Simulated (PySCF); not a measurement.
Cl2GeH, SMILES [Cl][GeH][Cl] (connectivity only; charge and spin as stated), charge +1, multiplicity 1. Atoms are numbered in the order given.

```xyz
4

Cl     0.0000    -1.7430     0.5432
Ge     0.0000     0.0000    -0.5138
Cl     0.0000     1.7430     0.5432
H      0.0000     0.0000    -2.0284
```
Charge +1, spin multiplicity 1.

Geometry optimised at ωB97X-D3(BJ)/def2-TZVP. The multiplicity is an assumed one; other spin states were not compared. The isomer is the one that the SMILES or the coordinates give; other isomers of the formula were not compared.

Method: TDDFT-PBE0/def2-SVPD run with PySCF.

Vertical excitations. The molecule is in vacuum. State labels are in the subgroup C2v.

Computed excitation energies, oscillator strengths and character:
```
state  symmetry  energy (eV)  λ (nm)      f                            main pairs
-----  --------  -----------  ------  -----  ------------------------------------
S1           A2         4.99     248  0.000                       HOMO→LUMO 100 %
S2           B1         5.20     239  0.000                     HOMO−1→LUMO 100 %
S3           B2         5.72     217  0.047    HOMO−2→LUMO 83 %, HOMO→LUMO+1 14 %
S4           B2         6.36     195  0.065                      HOMO→LUMO+1 83 %
S5           A2         6.36     195  0.000                    HOMO−2→LUMO+1 99 %
S6           A1         6.50     191  0.003  HOMO−1→LUMO+1 62 %, HOMO−3→LUMO 37 %
S7           A1         6.73     184  0.057  HOMO−3→LUMO 58 %, HOMO−1→LUMO+1 35 %
S8           B1         7.28     170  0.020                    HOMO−3→LUMO+1 97 %
S9           A2         7.54     164  0.000                     HOMO−4→LUMO 100 %
S10          B1         7.56     164  0.005                      HOMO−5→LUMO 98 %
T1           A2         4.81     258      0                        HOMO→LUMO 99 %
T2           B2         4.84     256      0                      HOMO−2→LUMO 99 %
T3           B1         4.96     250      0                      HOMO−1→LUMO 99 %
T4           A1         5.41     229      0                      HOMO−3→LUMO 99 %
```
Triplets are in the Tamm–Dancoff approximation, which puts them higher than full response would, so one can lie above its singlet here.
